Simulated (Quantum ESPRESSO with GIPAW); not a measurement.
# Alloying and the 43Ca line: CaF2 to CaCd7F16

Ordered cells of 24 atoms, built on the structure of CaF2, stand for the alloy; x is the share of Ca sites taken by Cd. GIPAW with PBEsol and plane-wave PAW files from pslibrary 1.0.0 recipes (Ca spn, F n, Cd n), cutoffs 55 and 638 Ry, a 2×2×2 mesh in every shielding run (Quantum ESPRESSO with GIPAW, a patched development version), without spin-orbit coupling. Atoms and cell are relaxed in pw.x for each member, with a lower density cutoff. The cells were built for this series from an entry of the Crystallography Open Database, taken as a prototype, and need not be stable phases. Of the 14 members planned, 2 did not finish or missed the checks on convergence and the f-sum rule, and are not shown. The shielding is averaged over all Ca atoms of a cell.

| cell | space group | x | mean bond at Ca (Å) | spread over Ca sites (ppm) | mean σ_iso of Ca (ppm) |
| --- | --- | --- | --- | --- | --- |
| CaF2 | Fm-3m | 0.000 | 2.342 | 0.0 | 1117.1 |
| Ca7CdF16 | Fm-3m | 0.125 | 2.341 | 4.8 | ? |
| Ca3CdF8 | Pm-3m | 0.250 | 2.340 | 0.0 | 1111.9 |
| Ca3CdF8 | Cmmm | 0.250 | 2.340 | 4.6 | 1113.6 |
| Ca5Cd3F16 | I4/mmm | 0.375 | 2.339 | 4.3 | 1110.2 |
| Ca5Cd3F16 | R-3m | 0.375 | 2.339 | 4.2 | 1111.9 |
| CaCdF4 | P4/mmm | 0.500 | 2.337 | 0.0 | 1106.6 |
| CaCdF4 | Fd-3m | 0.500 | 2.338 | 0.0 | 1110.6 |
| Ca3Cd5F16 | I4/mmm | 0.625 | 2.336 | 3.4 | 1105.1 |
| Ca3Cd5F16 | R-3m | 0.625 | 2.336 | 0.0 | 1107.5 |
| CaCd3F8 | Pm-3m | 0.750 | 2.333 | 0.0 | 1100.9 |
| CaCd7F16 | Fm-3m | 0.875 | 2.332 | 0.0 | 1100.6 |

**Task.** Fit mean σ_iso of Ca against x, the share of Ca sites taken by Cd; judge whether a straight line is enough, and predict the withheld row (x = 0.125).

1. The 11 known rows give Σx = 5.125, Σy = 12196.0, Σx² = 3.015625 and Σxy = 5669.8375.

2. Slope b = (nΣxy − ΣxΣy)/(nΣx² − (Σx)²) = -19.734 and intercept a = (Σy − bΣx)/n = 1117.92 ppm.

3. Residuals y − a − bx, in the order of the table: -0.8, -1.1, +0.6, -0.3, +1.4, -1.5, +2.5, -0.5, +1.9, -2.2, -0.1 ppm; r.m.s. 1.4 ppm, R² = 0.919. A quadratic term would give an r.m.s. of 1.3 ppm; with that gain the simpler line is kept. The line kept misses by over a twentieth of the range, so its prediction is rough.

4. At x = 0.125, inside the fitted range, the line gives 1115.5 ppm.

5. The run gives 1115.2 ppm. The line misses by +0.3 ppm; that is within twice the r.m.s. of the fit.

On the line the mean shielding falls by 2.0 ppm for each 0.1 of x, so the shift moves the other way. Two arrangements at the same x differ by up to 4.0 ppm, which no function of x can follow. Within one cell the sites spread over as much as 4.8 ppm: a random alloy shows a broad or split line, which the quadrupolar coupling of this nucleus may widen much more. The macroscopic shape term is left out. It is common to all sites of a cell; for a sphere, judged roughly from the xx and yy parts of the valence susceptibility, it lies between 8.2 and 11.5 ppm in these runs.

Wall times in the study that this comes from, which may hold more runs than are used here (PBEsol, 24 atoms, k-mesh 2×2×2, cutoff 55 Ry), on shared hosts:

| program | run | hardware | runs | wall time |
| --- | --- | --- | --- | --- |
| Quantum ESPRESSO's pw.x | cell relaxation | 4 MPI ranks of Arm Neoverse V1 | 7 | 10 to 17 min each |
| Quantum ESPRESSO's pw.x | SCF | 4 MPI ranks of Arm Neoverse V1 | 7 | 2.9 to 3.9 min each |
| Quantum ESPRESSO's gipaw.x | NMR shieldings | 4 MPI ranks of Arm Neoverse V1 | 7 | 26 to 52 min each |
| Quantum ESPRESSO's pw.x | cell relaxation | 4 MPI ranks of Arm Neoverse V2 | 5 | 7.9 to 10 min each |
| Quantum ESPRESSO's pw.x | SCF | 4 MPI ranks of Arm Neoverse V2 | 5 | 2.3 to 3.7 min each |
| Quantum ESPRESSO's gipaw.x | NMR shieldings | 4 MPI ranks of Arm Neoverse V2 | 5 | 15 to 36 min each |

Each time is that of one step. Some steps read the files of earlier runs, which need not all be listed here.

[Hosts, paths, dates, database ids (printed as entryN), source tags and the programs' standing remarks are cut or masked in the printed files.]

[This study's Quantum ESPRESSO runs used a patched development version (8.0dev).]
